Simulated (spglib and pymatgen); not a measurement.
Er in R-3m

Space group R-3m, hexagonal axes (No. 166); a = b = 3.548 Å, c = 25.497 Å, α = β = 90.00°, γ = 120.00°

| atom | site | symmetry | x | y | z |
|---|---|---|---|---|---|
| Er | 3a | -3m | 0.0000 | 0.0000 | 0.0000 |
| Er | 6c | 3m | 0.0000 | 0.0000 | 0.2221 |

Question: Generate every atomic position in the conventional cell.

Answer: 9 atoms, in fractional coordinates:

```tsv
atom	x	y	z
Er	0.0000	0.0000	0.0000
Er	0.3333	0.6667	0.6667
Er	0.6667	0.3333	0.3333
Er	0.0000	0.0000	0.2221
Er	0.0000	0.0000	0.7779
Er	0.3333	0.6667	0.4446
Er	0.3333	0.6667	0.8888
Er	0.6667	0.3333	0.1112
Er	0.6667	0.3333	0.5554
```

Coordinates from mp-1184115 of the Materials Project (computed, not measured). (spglib and pymatgen; tolerance 0.01 Å.)
